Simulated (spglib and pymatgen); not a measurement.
```cif
data_CN2O2Pr2
_chemical_formula_sum 'Pr2 C1 N2 O2'
_space_group_name_H-M_alt 'P-3m1'
_space_group_IT_number 164
_space_group_name_Hall '-P 3 2"'
_cell_length_a 3.96290
_cell_length_b 3.96290
_cell_length_c 8.40891
_cell_angle_alpha 90.000
_cell_angle_beta 90.000
_cell_angle_gamma 120.000
loop_
_atom_site_label
_atom_site_type_symbol
_atom_site_symmetry_multiplicity
_atom_site_Wyckoff_symbol
_atom_site_fract_x
_atom_site_fract_y
_atom_site_fract_z
_atom_site_occupancy
Pr1 Pr 2 d 0.66667 0.33333 0.18117 1
C1 C 1 b 0.00000 0.00000 0.50000 1
N1 N 2 c 0.00000 0.00000 0.35280 1
O1 O 2 d 0.33333 0.66667 0.10371 1
```

Compute the powder pattern for Cu Kα radiation (λ = 1.54184 Å).

Simulated powder pattern, Cu Kα, λ = 1.54184 Å (kinematic, ideal powder, no thermal factors, no anomalous dispersion; the 30 strongest lines at most, above 1 %, up to 2θ = 90°):

```
2θ (°)  I/Imax (%)                    hkl
------  ----------  ---------------------
10.52           41                 (0001)
21.13           18                 (0002)
25.96           16             (1 0 -1 0)
28.08          100  (0 1 -1 1)+(1 0 -1 1)
31.93           17                 (0003)
33.71           40  (1 0 -1 2)+(0 1 -1 2)
41.60           22  (0 1 -1 3)+(1 0 -1 3)
45.79           30             (1 1 -2 0)
47.12          6.5             (1 1 -2 1)
50.94           24  (0 1 -1 4)+(1 0 -1 4)
50.95           11             (1 1 -2 2)
53.39          2.5             (2 0 -2 0)
54.58           15  (2 0 -2 1)+(0 2 -2 1)
56.91           19             (1 1 -2 3)
58.06          8.6  (0 2 -2 2)+(2 0 -2 2)
61.39          6.2  (1 0 -1 5)+(0 1 -1 5)
63.57          5.7  (2 0 -2 3)+(0 2 -2 3)
70.89          8.7  (2 0 -2 4)+(0 2 -2 4)
72.91          3.5  (0 1 -1 6)+(1 0 -1 6)
72.93          2.0             (2 1 -3 0)
73.92          5.0             (1 1 -2 5)
73.93           12  (1 2 -3 1)+(2 1 -3 1)
76.92          7.8  (2 1 -3 2)+(1 2 -3 2)
79.86          3.0  (0 2 -2 5)+(2 0 -2 5)
81.82          5.5  (1 2 -3 3)+(2 1 -3 3)
84.72          5.2             (1 1 -2 6)
84.74          4.7             (3 0 -3 0)
85.68          5.8  (0 1 -1 7)+(1 0 -1 7)
88.59           10  (1 2 -3 4)+(2 1 -3 4)
88.60          2.4  (3 0 -3 2)+(0 3 -3 2)
```

Structure: Materials Project mp-9497, relaxed with DFT. By spglib and pymatgen, symprec 0.01 Å.
